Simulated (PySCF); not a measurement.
Gas-phase reaction: Ge₃H₈ + 4 Si₂H₅ → 3 H₃SiGeH₃ + 5 SiH₂

Energies from PySCF, thermal terms from the rigid-rotor harmonic-oscillator model, ideal gas at 1 bar. † marks an energy on the PBE0/def2-TZVP geometry and frequencies; other levels use their own. MP2 freezes the core. 6-31G* has spherical d functions here. Open shells (unrestricted): Si₂H₅ (multiplicity 2); the rest are closed-shell singlets. Ge: all electrons, no relativistic terms. Si₂H₅: computed as isolated molecules; such fragments, hydroxides, amides, oligomers or adducts are transient or little studied in the gas. MP2 isn't extrapolated to the basis-set limit; its ΔH°(298 K) is 602.2 kJ in def2-SVP and 614.0 kJ in def2-TZVPP. The harmonic model lacks anharmonicity and excited electronic states, which grow with temperature; levels with a mode under 35 cm⁻¹ are left out. Internal rotation in Ge₃H₈, Si₂H₅, H₃SiGeH₃ is treated as a harmonic vibration of one conformer, which makes the entropy rough.

```
level              ΔE electronic, kJ  ΔH°(298 K), kJ  ΔS°(298 K), J/K  ΔG°(1600 K), kJ
-----------------  -----------------  --------------  ---------------  ---------------
HF/6-31G*                        628             587              368               36
MP2/def2-SVP†                    640             602              361               68
MP2/def2-TZVPP†                  652             614              361               80
PBE/def2-SVP                     669             633              356              107
PBE0/def2-QZVP†                  694             657              361              123
r2SCAN/def2-TZVP†                758             721              361              186
```
ΔH° is lowest at HF/6-31G* and highest at r2SCAN/def2-TZVP†. No reference value is set beside these.
